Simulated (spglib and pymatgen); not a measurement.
**SrZrSe$_{3}$ in Pnma**

Space group Pnma (No. 62); a = 9.0631 Å, b = 3.9930 Å, c = 14.6558 Å, α = β = γ = 90.00°

| atom | site | symmetry | x | y | z |
|---|---|---|---|---|---|
| Sr | 4c | .m. | 0.0596 | 0.7500 | 0.1785 |
| Zr | 4c | .m. | 0.1697 | 0.2500 | 0.4426 |
| Se | 4c | .m. | 0.0194 | 0.2500 | 0.6078 |
| Se | 4c | .m. | 0.1608 | 0.2500 | 0.0133 |
| Se | 4c | .m. | 0.2897 | 0.2500 | 0.2810 |

Q: List all atoms of the conventional cell.

A: 20 atoms, in fractional coordinates:

```tsv
atom	x	y	z
Sr	0.0596	0.7500	0.1785
Sr	0.4404	0.2500	0.6785
Sr	0.5596	0.7500	0.3215
Sr	0.9404	0.2500	0.8215
Zr	0.1697	0.2500	0.4426
Zr	0.3303	0.7500	0.9426
Zr	0.6697	0.2500	0.0574
Zr	0.8303	0.7500	0.5574
Se	0.0194	0.2500	0.6078
Se	0.4806	0.7500	0.1078
Se	0.5194	0.2500	0.8922
Se	0.9806	0.7500	0.3922
Se	0.1608	0.2500	0.0133
Se	0.3392	0.7500	0.5133
Se	0.6608	0.2500	0.4867
Se	0.8392	0.7500	0.9867
Se	0.2103	0.7500	0.7810
Se	0.2897	0.2500	0.2810
Se	0.7103	0.7500	0.7190
Se	0.7897	0.2500	0.2190
```

Coordinates from mp-541570 of the Materials Project (computed, not measured). (spglib and pymatgen; tolerance 0.01 Å.)
